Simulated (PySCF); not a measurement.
A series of substituents X on one scaffold: SiH2(OH)-X. Gas-phase values, no solvent. One relaxed conformer stands for each flexible species; it need not be the lowest. Strings in code marks are SMILES.

All values below come from B3LYP-D3(BJ)/def2-TZVP // PBE0-D4/def2-TZVP in PySCF 2.14.0. B3LYP has the VWN-RPA correlation part, as in Gaussian. Excitations are Tamm–Dancoff values on a coarser integration grid. The basis has no diffuse functions, so Rydberg states are missing or too high.

```tsv
species	T1 excitation (TDA) (eV)	S1 oscillator strength	LUMO (eV)
X = methyl	…	0.010	–
X = chloro	7.14	0.001	-0.11
X = methoxy	6.91	0.005	–
X = amino	6.37	…	–
X = formyl (`O=C[SiH2]O` (O–C–Si–O torsion 0°, C–Si–O–H torsion 0°))	2.64	0.002	-2.08
X = silyl (`O[SiH2][SiH3]` (H–O–Si–Si torsion 59°))	5.32	0.011	…
X = ethynyl	4.96	…	…
X = borono (`OB(O)[SiH2]O`)	5.40	0.010	-0.34
X = hydroxymethyl (`C(O)[SiH2]O`)	5.79	0.004	–
X = selanyl (`O[SiH2][SeH]` (H–O–Si–Se torsion 47°, O–Si–Se–H torsion -98°))	…	0.003	-0.41
X = isocyano (`[C-]#[N+][SiH2]O`)	5.24	…	-0.98
X = cyanomethyl	6.28	0.008	…
```

Problem. Some entries are withheld; supply them.

Solution. 
- X = methyl, T1 excitation (TDA) (eV): 6.83
- X = amino, S1 oscillator strength: 0.033
- X = silyl (`O[SiH2][SiH3]` (H–O–Si–Si torsion 59°)), LUMO (eV): -0.68
- X = ethynyl, S1 oscillator strength: 0.000
- X = ethynyl, LUMO (eV): -0.80
- X = selanyl (`O[SiH2][SeH]` (H–O–Si–Se torsion 47°, O–Si–Se–H torsion -98°)), T1 excitation (TDA) (eV): 4.94
- X = isocyano (`[C-]#[N+][SiH2]O`), S1 oscillator strength: 0.034
- X = cyanomethyl, LUMO (eV): -0.29
